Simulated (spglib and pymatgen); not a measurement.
**SmAsPd in P6₃mc**

```cif
data_As2Pd2Sm2
_chemical_formula_sum 'Sm2 As2 Pd2'
_space_group_name_H-M_alt 'P63mc'
_space_group_IT_number 186
_space_group_name_Hall 'P 6c -2c'
_cell_length_a 4.33515
_cell_length_b 4.33515
_cell_length_c 7.69599
_cell_angle_alpha 90.000
_cell_angle_beta 90.000
_cell_angle_gamma 120.000
loop_
_atom_site_label
_atom_site_type_symbol
_atom_site_symmetry_multiplicity
_atom_site_Wyckoff_symbol
_atom_site_fract_x
_atom_site_fract_y
_atom_site_fract_z
_atom_site_occupancy
Sm1 Sm 2 a 0.00000 0.00000 0.49926 1
As1 As 2 b 0.66667 0.33333 0.26406 1
Pd1 Pd 2 b 0.33333 0.66667 0.23608 1
```

Q: Describe the stacking of atomic layers parallel to (101) and the surface mesh of an ideal cut.

A: Surface mesh 4.335 Å × 8.833 Å, angle 104.2°, area 37.12 Å². The stacking repeats (up to a lateral shift) every 3.374 Å. Layers (atoms within 0.1 Å grouped), per mesh:

```
layer  height (Å)  atoms  gap to next (Å)
-----  ----------  -----  ---------------
1            0.00     As             0.23
2            0.23     Sm             0.33
3            0.56     As             1.03
4            1.59     Pd             0.33
5            1.92     Sm             0.24
6            2.16     Pd             1.22
```

The structure is the DFT-relaxed one (GGA, GGA+U or r2SCAN) of Materials Project entry mp-8951. By spglib and pymatgen, symprec 0.01 Å.
